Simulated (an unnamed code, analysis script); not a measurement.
**Collinear and non-collinear states of ZrMnP**

The structure is orthorhombic, space group Pnma (No. 62). The conventional cell has a = 6.448 Å, b = 3.631 Å, c = 7.588 Å, α = 90.00°, β = 90.00°, γ = 90.00°. Nearest to Zr lie 5 P at 2.67 to 2.75 Å and 5 Mn at 2.91 to 2.99 Å. Nearest to Mn lie 4 P at 2.40 to 2.51 Å and 2 Mn at 2.67 Å and 5 Zr at 2.91 to 2.99 Å. Nearest to P lie 4 Mn at 2.40 to 2.51 Å and 5 Zr at 2.67 to 2.75 Å. Farther neighbours are not listed.

```
Zr Mn P
1.0
     0.00000   -3.63143    0.00000
    -6.44844    0.00000    0.00000
     0.00000    0.00000   -7.58773
Zr Mn P
4 4 4
Direct
  0.75000 0.96700 0.67611
  0.75000 0.46700 0.82389
  0.25000 0.53300 0.17611
  0.25000 0.03300 0.32389
  0.25000 0.13479 0.94010
  0.75000 0.36521 0.44010
  0.25000 0.63479 0.55990
  0.75000 0.86521 0.05990
  0.75000 0.23485 0.12775
  0.75000 0.73485 0.37225
  0.25000 0.76515 0.87225
  0.25000 0.26515 0.62775
```

```yaml
method: PBEsol, PAW set soft_1 (files made for PBE); spinors, patterns of moment directions started one by one (and 2 further levels or steps)
program: the unnamed code and analysis script 1
settings_of_one_run: cutoff 420 eV, 11×6×5 k-mesh, Fermi-Dirac occupations, smearing width 0.05 eV, patterns started 6
notes: Without spin–orbit coupling only the angles between moments count. Only the listed patterns were tried. In doubt: the program’s search for lower states was switched off, so a lower magnetic state than those reached may exist.
lowest_state_found: ferromagnetic
mean_cosine_between_nearest_magnetic_neighbours_there: 1.0
net_moment_of_the_lowest_state: 7.87 μB a cell
mean_moment_in_the_lowest_state: 1.98 μB
```

The lowest state found is ferromagnetic, reached from the start «ferro», 32.0 meV a magnetic atom under the next one (antiferromagnetic). 3 of the 6 converged starts end within 0.1 meV of the lowest.

Wall times in the study that this comes from, which may hold more runs than are used here (unnamed code, ZrMnP, 12 atoms, cutoff 420 eV), on shared hosts:

| run | level | k-mesh | hardware | runs | wall time |
| --- | --- | --- | --- | --- | --- |
| SCF | PBEsol, spin-polarised | 6×4×4 | 2 threads of Arm Neoverse V1 | 1 | 77 s |
| SCF, from a saved state | PBEsol, spin-polarised | 11×6×5 | 4 threads of Arm Neoverse V1 | 1 | 36 s |
| SCF | PBEsol, noncollinear | 11×6×5 | 2 threads of Arm Neoverse V1 | 6 | 6.9 to 49 min each |

Each time is that of one step. Some steps read the files of earlier runs, which need not all be listed here.

[Logs and program files are shortened in this print: banners, set-up blocks, solver, clock and traceback lines can be left out without a mark of their own.]

[Logs are printed without paths, hosts, clocks, repeated set-up lines and the standing remarks that a program may print on its own settings, such as how far it seeks lower states.]

[Hosts, paths, dates, database ids (printed as entryN), source tags and the programs' standing remarks are cut or masked in the printed files.]
